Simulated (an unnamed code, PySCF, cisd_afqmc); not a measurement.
Species: Si2H4, charge 0, singlet. Si2H4 (silylidenesilane, SMILES [SiH2]=[SiH2]).
B3LYP-D3(BJ)/def2-TZVP minimum from the unnamed code:
```
Si
H 1 1.4783
H 1 1.4783 2 112.59
Si 1 2.1589 2 119.22 3 -147.00
H 4 1.4783 1 119.22 2 180.00
H 4 1.4783 5 112.59 1 -147.00
```

Atomisation energy term by term, kcal/mol (programs: unnamed code, cisd_afqmc). Radicals and triplets start from unrestricted determinants; spin-orbit coupling is neglected. Cores are frozen in correlated methods. Rows without X2C or -DK are non-relativistic. AFQMC is phaseless with a CISD trial state; ± is one standard error, without the phaseless bias. Outlying blocks are dropped, and bars are widened where a walk drifts. Over all cases where full CI ran beside it in this data, AFQMC minus full CI had a median of +0.1 mEh and passed +0.4 mEh in a tenth of the cases. CBS(X,Y): correlation extrapolated as X^-3, Hartree-Fock from the larger set (Q,5: extrapolated as (X+1)exp(-9√X)). A bracket is a step between two methods taken in the basis named. 'core' is core correlation in cc-pwCVTZ (1s frozen past Ne), 'X2C' scalar relativity in cc-pVTZ-DK, both at CCSD(T). For partners of very few electrons the exact lower level stands in for a higher one. The restricted determinant of H4Si2 ([SiH2]=[SiH2], singlet) is unstable towards broken spin symmetry in at least one set run.

```tsv
term	basis	kcal/mol
Hartree-Fock	CBS(cc-pV(Q+d)Z,cc-pV(5+d)Z)	271.86
CCSD correlation	CBS(cc-pV(Q+d)Z,cc-pV(5+d)Z)	96.20
(T)	CBS(cc-pV(Q+d)Z,cc-pV(5+d)Z)	5.84
CCSDT(Q) - CCSD(T)	cc-pV(T+d)Z	0.60
core correlation	cc-pwCVTZ	-0.29
scalar relativity	X2C, cc-pVTZ-DK	-1.11
minus zero-point energy	harmonic, PySCF's Hessian at B3LYP-D3(BJ)/def2-TZVP	-19.52
sum: D0		353.6
```

The step beyond CCSD(T) by other levels: AFQMC/CISD in cc-pV(D+d)Z 0.39 ± 0.24; CCSDT(Q) in cc-pV(D+d)Z 0.79 kcal/mol.
